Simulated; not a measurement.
**Decaying states in the gap of YSCl**

A new crystal, YSCl: structure, gap and complex bands. It is built by putting S for O, Cl for Br in the YBrO structure of space group R-3m, with the volume rescaled by atomic radii. The parent structure comes from the Materials Project.

Calculated with an electronic-structure code; r2SCAN DFT, plane waves, PAW files, in the first sound run; inputs show where later runs differ.

Report form: the programs' logs are mostly left out.

The structure was built from a prototype and need not be the compound's stable phase.

### 1. Starting point

Symmetry: R-3m, No. 166, trigonal system. Conventional cell: a = 3.919 Å, b = 3.919 Å, c = 30.793 Å, α = 90.00°, β = 90.00°, γ = 120.00°. Y has 4 S at 2.32 to 2.34 Å and 3 Cl at 3.00 Å nearest. Cl has 3 Y at 3.00 Å nearest. Nearest to S lie 4 Y at 2.32 to 2.34 Å. It derives from YBrO. S for O, Cl for Br in the YBrO structure of space group R-3m. Farther neighbours and most contacts between anions are not listed.

As a file:

```
Y Cl S
1.0
     1.95940    1.13126   10.26423
    -1.95940    1.13126   10.26423
     0.00000   -2.26253   10.26423
Y Cl S
2 2 2
Direct
  0.71377 0.71377 0.71377
  0.28623 0.28623 0.28623
  0.88912 0.88912 0.88912
  0.11088 0.11088 0.11088
  0.63844 0.63844 0.63844
  0.36156 0.36156 0.36156
```

### 2. Relaxing the new crystal

The substituted atoms don't fit the parent's cell, so cell and atoms relax together. A small smearing keeps the run stable in case the gap closes on the way.

File input.yaml:

```yaml
crystal:
  lattice:
    - [1.9594042817, 1.1312625895, 10.264226067]
    - [-1.9594042817, 1.1312625895, 10.264226067]
    - [0.0, -2.2625251789, 10.264226067]
  atoms:
    - { symbol: "Y", position: [0.71377065, 0.71377065, 0.71377065] }
    - { symbol: "Y", position: [0.28622935, 0.28622935, 0.28622935] }
    - { symbol: Cl, position: [0.88911605, 0.88911605, 0.88911605] }
    - { symbol: Cl, position: [0.11088395, 0.11088395, 0.11088395] }
    - { symbol: S, position: [0.63843664, 0.63843664, 0.63843664] }
    - { symbol: S, position: [0.36156336, 0.36156336, 0.36156336] }
kpoints:
  mp_grid: { grid: [6, 6, 6] }
scf:
  occupations: { method: gaussian, width: 0.03 }
hamiltonian:
  xc: r2scan
output:
  forces: true
  stress: true
relax:
  f_tol: 0.02
  max_steps: 60
  cell: {}
```

Launch:

```
$ dft run input.yaml --threads 2 --pin off --max-ram 4096MiB --backend cpu --events-out ev --progress --plain --runs-dir out
```

It took 34 s on 2 threads of AMD EPYC 9R45, shared host; peak memory 0.97 GiB; 66 s of CPU time.

Relaxation path:

```csv
step,energy less that of the first step (eV),largest force component (eV/Å),pressure (GPa),volume (Å³)
1,0.0000,8.6963,30.29,136.51
2,-4.1042,3.5151,14.11,148.16
3,-5.4164,0.7267,4.12,165.52
4,-5.6495,0.3425,0.94,179.79
5,-5.6757,0.0734,-0.24,176.31
6,-5.6836,0.0714,-0.28,172.94
7,-5.6942,0.0793,-0.27,168.64
8,-5.7064,0.0836,-0.21,163.90
9,-5.7195,0.0578,0.26,156.00
10,-5.7271,0.0224,0.14,156.55
11,-5.7276,0.0116,-0.06,156.88
12,-5.7279,0.0093,0.05,155.91
13,-5.7278,0.0152,-0.04,156.15
14*,-5.7321,0.0148,-0.05,156.15
```

Relaxation steps marked * repeat the geometry before them on a plane-wave basis chosen anew for their cell, so energy and pressure can jump there.

The run keeps the 12 symmetry operations that it works with, so distortions that break them were not tested.

```csv
cell as run,before,after,change
a (Å),10.511,9.658,-8.1 %
b (Å),10.511,9.658,-8.1 %
c (Å),10.511,9.658,-8.1 %
α (°),21.49,26.33,+22.5 %
β (°),21.49,26.33,+22.5 %
γ (°),21.49,26.33,+22.5 %
volume (Å³/atom),22.75,26.03,+14.4 %
```

The atoms that moved most (Å, as changes of fractional coordinates times the final cell):

```csv
atom,dx,dy,dz,length
Y2,0.000,0.000,-0.503,0.503
Y1,0.000,0.000,0.503,0.503
S5,0.000,0.000,-0.217,0.217
S6,0.000,0.000,0.217,0.217
Cl4,0.000,0.000,0.216,0.216
Cl3,0.000,0.000,-0.216,0.216
```

Final coordinates:

```
Y Cl S
1.0
     2.19943    1.26984    9.31830
    -2.19943    1.26984    9.31830
     0.00000   -2.53968    9.31830
Y Cl S
2 2 2
Direct
  0.73175 0.73175 0.73175
  0.26825 0.26825 0.26825
  0.88139 0.88139 0.88139
  0.11861 0.11861 0.11861
  0.63066 0.63066 0.63066
  0.36934 0.36934 0.36934
```

Numbers from this step:

```
free energy  : -11712.5988 eV
Fermi energy : 6.747 eV
pressure     : -0.04648 GPa
```

The largest force component on a free atom ends at 0.015 eV/Å.

### 3. Band edges

The energy window and the wavevectors of the next steps follow from the band edges, so these are searched first, off the mesh as well.

File input.yaml:

```yaml
crystal:
  lattice:
    - [2.1994308742, 1.2698420073, 9.3183008842]
    - [-2.1994308742, 1.2698420073, 9.3183008842]
    - [0.0, -2.5396840145, 9.3183008842]
  atoms:
    - { symbol: "Y", position: [0.7317517953, 0.7317517953, 0.7317517953] }
    - { symbol: "Y", position: [0.2682482047, 0.2682482047, 0.2682482047] }
    - { symbol: Cl, position: [0.8813941895, 0.8813941895, 0.8813941895] }
    - { symbol: Cl, position: [0.1186058105, 0.1186058105, 0.1186058105] }
    - { symbol: S, position: [0.6306612967, 0.6306612967, 0.6306612967] }
    - { symbol: S, position: [0.3693387033, 0.3693387033, 0.3693387033] }
kpoints:
  mp_grid: { grid: [8, 8, 8] }
  band_path: { path: [VBM, CBM], npoints: 30 }
scf:
  occupations: { method: fixed }
hamiltonian:
  xc: r2scan
output:
  eigenvalues: true
  write_potential: true
  write_density: true
  volumetric_format: npy
```

The job ended after 16 s (2 threads; peak memory 0.96 GiB).

Numbers from this step:

| Item | Value |
| --- | --- |
| Fermi energy | 4.974 eV |
| gap on the k-mesh | 3.568 eV |
| gap on path | 3.546 eV, by band count; negative where bands overlap |
| direct gap on path | 3.626 eV |
| edge places on path | 0, 0.9516 1/A along the path |

The electronic bands at the labelled points (eV, zero at the Fermi level (highest filled level under fixed occupations); v1 is the highest filled band, c1 the lowest empty one):

```csv
point,v4,v3,v2,v1,c1,c2,c3,c4
VBM,-1.61,-0.89,-0.89,0.00,3.63,3.63,4.22,4.22
halfway,-1.59,-0.67,-0.60,-0.17,3.83,4.13,4.31,4.53
CBM,-1.67,-0.52,-0.45,-0.35,3.55,4.20,4.73,4.73
```

The searched edges give 3.55 eV, under the 3.57 eV of the mesh, which misses an edge.

### 4. Complex bands, plane (001)

This step: r2SCAN DFT, plane waves, PAW files; complex bands by layer matching along the plane's normal.

The same crystal is laid in a cell whose first two vectors span the (001) plane (indices of the standard conventional cell, whose axes can be ordered otherwise than in the bulk input). At fixed energy and wavevector in the plane the solver finds all kz, real and complex. A few wavevectors are listed, (0, 0), (-0.3229, 0.3385) and (-0.3385, 0.3385) in units of the plane's reciprocal vectors; the slowest state needn't be among them.

File input.yaml:

```yaml
crystal:
  lattice:
    - [4.398861748, 0.0, 0.0]
    - [2.199430874, 3.809526022, 0.0]
    - [2.199430874, 1.269842007, 9.318300884]
  atoms:
    - { symbol: "Y", position: [0.2682482047, 0.2682482047, 0.1952553859] }
    - { symbol: "Y", position: [0.7317517953, 0.7317517953, 0.8047446141] }
    - { symbol: Cl, position: [0.1186058105, 0.1186058105, 0.6441825685] }
    - { symbol: Cl, position: [0.8813941895, 0.8813941895, 0.3558174315] }
    - { symbol: S, position: [0.3693387033, 0.3693387033, 0.8919838901] }
    - { symbol: S, position: [0.6306612967, 0.6306612967, 0.1080161099] }
kpoints:
  mp_grid: { grid: [6, 6, 6] }
scf:
  occupations: { method: fixed }
hamiltonian:
  xc: r2scan
output:
  eigenvalues: true
  transmission:
    leads: [[0, 0]]
    kpoints: [[0.0, 0.0], [-0.3229, 0.3385], [-0.3385, 0.3385]]
    e_range: [-1.0, 4.55]
    de: 0.14
```

The job ended after 10 s (2 threads; peak memory 0.99 GiB; 20 s of CPU time).

This step gave:

| Property | Result |
| --- | --- |
| gap on the k-mesh | 3.546 eV |
| level to which the leads are filled | 1.773 eV from the Fermi level |
| decay constant at the filling level, zone centre | 0.3719 Å⁻¹ |
| decay constant at the filling level, slowest listed point | 0.3719 Å⁻¹ |

K parallel (0, 0); values up to 1.5 1/Å, a degenerate pair printed once or twice; energies at which all values exceed this have no row. Im kz of the slowest decaying states against energy, zero at the highest filled level on the SCF mesh:

```csv
energy (eV),decay 1 (Å⁻¹),decay 2 (Å⁻¹),decay 3 (Å⁻¹),decay 4 (Å⁻¹)
-1.00,0.0739,0.177,0.604,0.949
-0.72,0.183,0.276,0.604,0.929
-0.58,0.170,0.347,0.605,0.919
-0.30,0.0748,0.434,0.606,0.899
-0.16,0.464,0.607,0.889,0.987
-0.02,0.488,0.608,0.880,0.972
0.12,0.147,0.508,0.609,0.870
0.26,0.205,0.524,0.610,0.860
0.54,0.272,0.548,0.612,0.840
0.68,0.294,0.557,0.613,0.829
0.96,0.327,0.569,0.615,0.807
1.24,0.349,0.575,0.619,0.784
1.38,0.357,0.576,0.622,0.772
1.66,0.368,0.575,0.635,0.738
1.80,0.372,0.572,0.652,0.700
2.08,0.376,0.563,0.654,0.702
2.22,0.376,0.557,0.643,0.686
2.50,0.373,0.540,0.619,0.650
2.78,0.366,0.516,0.592,0.608
2.92,0.361,0.500,0.578,0.585
3.20,0.348,0.454,0.532,0.548
3.34,0.340,0.415,0.503,0.531
3.62,0.100,0.320,0.442,0.493
3.76,0.307,0.308,0.407,0.471
4.04,0.281,0.301,0.418,0.419
4.18,0.171,0.267,0.381,0.442
4.46,0.209,0.270,0.283,0.464
```

K parallel (-0.3229, 0.3385); values up to 1.5 1/Å, a degenerate pair printed once or twice; energies at which all values exceed this have no row. Im kz of the slowest decaying states against energy, zero at the highest filled level on the SCF mesh:

```csv
energy (eV),decay 1 (Å⁻¹),decay 2 (Å⁻¹),decay 3 (Å⁻¹),decay 4 (Å⁻¹)
-1.00,0.256,0.267,0.267,1.03
-0.58,0.151,0.174,0.174,0.993
-0.16,0.289,0.293,0.293,0.963
-0.02,0.342,0.347,0.347,0.953
0.12,0.381,0.386,0.386,0.944
0.54,0.454,0.461,0.461,0.919
0.96,0.495,0.502,0.502,0.896
1.38,0.516,0.523,0.523,0.873
1.80,0.522,0.529,0.529,0.851
2.08,0.517,0.525,0.525,0.836
2.50,0.497,0.506,0.506,0.816
2.92,0.458,0.469,0.469,0.795
3.34,0.381,0.398,0.398,0.775
3.62,0.306,0.306,0.351,0.760
4.04,0.288,0.289,0.324,0.730
4.46,0.256,0.265,0.265,0.686
```

K parallel (-0.3385, 0.3385); values up to 1.5 1/Å, a degenerate pair printed once or twice; energies at which all values exceed this have no row. Im kz of the slowest decaying states against energy, zero at the highest filled level on the SCF mesh:

```csv
energy (eV),decay 1 (Å⁻¹),decay 2 (Å⁻¹),decay 3 (Å⁻¹),decay 4 (Å⁻¹)
-1.00,0.256,0.267,1.03,1.05
-0.72,0.223,0.237,1.00,1.02
-0.58,0.152,0.174,0.993,1.01
-0.30,0.193,0.194,0.972,0.986
-0.16,0.289,0.293,0.963,0.975
-0.02,0.342,0.347,0.953,0.965
0.12,0.381,0.386,0.944,0.955
0.26,0.411,0.417,0.936,0.945
0.54,0.455,0.461,0.919,0.927
0.68,0.471,0.477,0.911,0.918
0.96,0.495,0.502,0.896,0.901
1.24,0.511,0.518,0.880,0.885
1.38,0.516,0.523,0.873,0.877
1.66,0.522,0.529,0.858,0.862
1.80,0.522,0.529,0.851,0.855
2.08,0.517,0.525,0.836,0.842
2.22,0.512,0.521,0.829,0.836
2.50,0.497,0.506,0.816,0.825
2.78,0.474,0.484,0.802,0.815
2.92,0.458,0.469,0.796,0.811
3.20,0.414,0.428,0.782,0.803
3.34,0.381,0.398,0.775,0.800
3.62,0.306,0.351,0.760,0.793
3.76,0.327,0.359,0.751,0.788
4.04,0.289,0.324,0.730,0.772
4.18,0.186,0.269,0.717,0.759
4.46,0.256,0.265,0.686,0.719
```

At +1.80 eV, the grid energy nearest the filling level (the middle of the gap on the SCF mesh), the slowest state at the listed wavevectors decays with κ = 0.372 Å⁻¹, its amplitude falling by e over 2.7 Å. Through 1 nm of this crystal that state's transmission falls by exp(−2 × 0.372 Å⁻¹ × 10 Å) = 5.9e-4.

### 5. Decay over the two-dimensional zone

The listed points could miss the slowest state, so one energy near mid-gap is solved on a mesh of 12×12.

input.yaml, as its differences from that of step 4:

```diff
@@ -20,6 +20,2 @@
   eigenvalues: true
-  transmission:
-    leads: [[0, 0]]
-    kpoints: [[0.0, 0.0], [-0.3229, 0.3385], [-0.3385, 0.3385]]
-    e_range: [-1.0, 4.55]
-    de: 0.14
+  transmission: { leads: [[0, 0]], kmesh: [12, 12], e_range: [1.77, 1.78], de: 0.05 }
```

The job ended after 9.2 s (2 threads; peak memory 1 GiB).

This step gave:

- least decay constant on the mesh: 0.3713 Å⁻¹

Slowest decay constant (1/Å; 0 where a channel is open) over k1 and k2. At 1.7700 eV from the Fermi level.

Values, 12 rows by 12 columns:
```
0.441 0.465 0.500 0.500 0.465 0.441 0.426 0.433 0.444 0.444 0.433 0.426
0.463 0.500 0.526 0.500 0.463 0.433 0.446 0.468 0.492 0.468 0.446 0.433
0.486 0.500 0.500 0.486 0.444 0.468 0.430 0.499 0.499 0.430 0.468 0.444
0.463 0.465 0.463 0.444 0.492 0.499 0.425 0.504 0.425 0.499 0.492 0.444
0.441 0.441 0.433 0.468 0.499 0.504 0.427 0.427 0.504 0.499 0.468 0.433
0.434 0.426 0.446 0.430 0.425 0.427 0.371 0.427 0.425 0.430 0.446 0.426
0.441 0.433 0.468 0.499 0.504 0.427 0.427 0.504 0.499 0.468 0.433 0.441
0.463 0.444 0.492 0.499 0.425 0.504 0.425 0.499 0.492 0.444 0.463 0.465
0.486 0.444 0.468 0.430 0.499 0.499 0.430 0.468 0.444 0.486 0.500 0.500
0.463 0.433 0.446 0.468 0.492 0.468 0.446 0.433 0.463 0.500 0.526 0.500
0.441 0.426 0.433 0.444 0.444 0.433 0.426 0.441 0.465 0.500 0.500 0.465
0.434 0.441 0.463 0.486 0.463 0.441 0.434 0.441 0.463 0.486 0.463 0.441
```
Columns: k1 (b1) from -0.5 to 0.417; rows upwards: k2 (b2) from -0.5 to 0.417.

The least value on the mesh is 0.371 Å⁻¹ at +1.77 eV. At that energy the listed points give about 0.371 Å⁻¹ by interpolation, so the mesh holds no clearly slower state.

### 6. Complex bands, plane (101)

The same for the (101) plane, at (0, 0) and (-0.3229, -0.1615), to see how the decay depends on direction.

File input.yaml:

```yaml
crystal:
  lattice:
    - [4.398861748, 0.0, 0.0]
    - [2.199430874, 9.404426091, 0.0]
    - [2.199430874, -0.514385048, 3.774638596]
  atoms:
    - { symbol: "Y", position: [0.5364964094, 0.1952553859, 0.7317517953] }
    - { symbol: "Y", position: [0.4635035906, 0.8047446141, 0.2682482047] }
    - { symbol: Cl, position: [0.237211621, 0.6441825685, 0.8813941895] }
    - { symbol: Cl, position: [0.762788379, 0.3558174315, 0.1186058105] }
    - { symbol: S, position: [0.7386774066, 0.8919838901, 0.6306612967] }
    - { symbol: S, position: [0.2613225934, 0.1080161099, 0.3693387033] }
kpoints:
  mp_grid: { grid: [6, 6, 6] }
scf:
  occupations: { method: fixed }
hamiltonian:
  xc: r2scan
output:
  eigenvalues: true
  transmission:
    leads: [[0, 0]]
    kpoints: [[0.0, 0.0], [-0.3229, -0.1615]]
    e_range: [-1.0, 4.55]
    de: 0.14
```

The job ended after 42 s (2 threads; peak memory 2 GiB).

This step gave:

```yaml
decay_constant_at_the_filling_level_zone_centre: 0.3241 Å⁻¹
decay_constant_at_the_filling_level_slowest_listed_point: 0.3241 Å⁻¹
```

K parallel (0, 0); values up to 1.5 1/Å, a degenerate pair printed once or twice; energies at which all values exceed this have no row. The Im kz of the slowest decaying states by energy, zero at the highest filled level on the SCF mesh:

```csv
energy (eV),decay 1 (Å⁻¹),decay 2 (Å⁻¹),decay 3 (Å⁻¹),decay 4 (Å⁻¹)
-1.00,0.0703,0.182,0.286,0.319
-0.72,0.116,0.171,0.368,0.509
-0.44,0.116,0.201,0.263,0.377
-0.16,0.280,0.360,0.392,0.438
-0.02,0.285,0.401,0.420,0.548
0.12,0.191,0.307,0.433,0.454
0.40,0.264,0.345,0.477,0.500
0.68,0.293,0.374,0.507,0.526
0.96,0.309,0.395,0.528,0.542
1.24,0.319,0.411,0.543,0.549
1.52,0.324,0.422,0.548,0.552
1.80,0.324,0.429,0.513,0.550
1.94,0.323,0.431,0.498,0.548
2.22,0.317,0.431,0.466,0.533
2.50,0.306,0.427,0.432,0.494
2.78,0.289,0.394,0.416,0.444
3.06,0.262,0.347,0.379,0.395
3.34,0.212,0.282,0.284,0.347
3.62,0.0374,0.0434,0.159,0.244
3.90,0.0993,0.191,0.297,0.316
4.18,0.0849,0.113,0.238,0.318
4.46,0.0604,0.0779,0.257,0.289
```

K parallel (-0.3229, -0.1615); values up to 1.5 1/Å, a degenerate pair printed once or twice; energies at which all values exceed this have no row. Im kz of the slowest decaying states against energy, zero at the highest filled level on the SCF mesh:

```csv
energy (eV),decay 1 (Å⁻¹),decay 2 (Å⁻¹),decay 3 (Å⁻¹),decay 4 (Å⁻¹)
-1.00,0.187,0.187,0.207,0.315
-0.58,0.114,0.222,0.245,0.245
-0.16,0.0800,0.184,0.184,0.310
-0.02,0.227,0.286,0.286,0.348
0.12,0.273,0.338,0.338,0.374
0.54,0.345,0.424,0.424,0.426
0.96,0.384,0.455,0.455,0.470
1.38,0.408,0.470,0.470,0.494
1.80,0.422,0.473,0.473,0.506
2.08,0.428,0.469,0.469,0.508
2.50,0.428,0.452,0.452,0.482
2.92,0.418,0.418,0.418,0.428
3.34,0.344,0.344,0.352,0.352
3.62,0.265,0.334,0.416,0.463
4.04,0.205,0.205,0.211,0.211
4.46,0.0732,0.135,0.135,0.284
```

At the listed wavevectors the last open channel is at -0.02 eV and the next at +3.62 eV on the grid. At +1.80 eV, the grid energy nearest the filling level (the middle of the gap on the SCF mesh), the slowest state at the listed wavevectors decays with κ = 0.324 Å⁻¹, its amplitude falling by e over 3.1 Å; the first such run, plane (001), gave 0.372 Å⁻¹.

### 7. Band edges at another level, cutoff 420 eV

This step: PBE DFT, plane waves, PAW files.

The edges again with PBE, at the same atoms. Against that run the cutoff is 420 eV against 500.

File input.yaml:

```yaml
crystal:
  lattice:
    - [2.1994308742, 1.2698420073, 9.3183008842]
    - [-2.1994308742, 1.2698420073, 9.3183008842]
    - [0.0, -2.5396840145, 9.3183008842]
  atoms:
    - { symbol: "Y", position: [0.7317517953, 0.7317517953, 0.7317517953] }
    - { symbol: "Y", position: [0.2682482047, 0.2682482047, 0.2682482047] }
    - { symbol: Cl, position: [0.8813941895, 0.8813941895, 0.8813941895] }
    - { symbol: Cl, position: [0.1186058105, 0.1186058105, 0.1186058105] }
    - { symbol: S, position: [0.6306612967, 0.6306612967, 0.6306612967] }
    - { symbol: S, position: [0.3693387033, 0.3693387033, 0.3693387033] }
kpoints:
  mp_grid: { grid: [8, 8, 8] }
  band_path: { path: [VBM, CBM], npoints: 30 }
scf:
  occupations: { method: fixed }
hamiltonian:
  xc: pbe
output:
  eigenvalues: true
```

Run time: 4.8 s. Hardware: 2 threads; peak memory 0.59 GiB.

This step gave:

| Item | Value |
| --- | --- |
| free energy | -11673.1082 eV |
| Fermi energy | 5.188 eV |
| gap on the k-mesh | 3.171 eV |
| gap on path | 3.171 eV, by band count; negative where bands overlap |
| direct gap on path | 3.208 eV |
| edge places on path | 0, 0.8547 1/A along the path |

The electronic bands at the labelled points (eV, zero at the Fermi level (highest filled level under fixed occupations); v1 is the highest filled band, c1 the lowest empty one):

```csv
point,v4,v3,v2,v1,c1,c2,c3,c4
VBM,-1.51,-0.83,-0.83,0.00,3.21,3.21,3.80,3.80
halfway,-1.31,-0.75,-0.70,-0.18,3.41,3.68,3.69,4.16
CBM,-1.95,-0.49,-0.35,-0.15,3.17,3.80,4.02,4.38
```

The searched edges give 3.17 eV, as on the mesh.

Between step 3 and this run (PBE and cutoff 420 eV) the value for the gap on the k-mesh moves from 3.57 eV to 3.17 eV.

(Part 1 of 2 ends here.)

[Logs are printed without paths, hosts, clocks, repeated set-up lines and the standing remarks that a program may print on its own settings, such as how far it seeks lower states.]

[Hosts, paths, dates, database ids (printed as entryN), source tags and the programs' standing remarks are cut or masked in the printed files.]

[New means built here by substitution; the compound itself may be known and measured.]
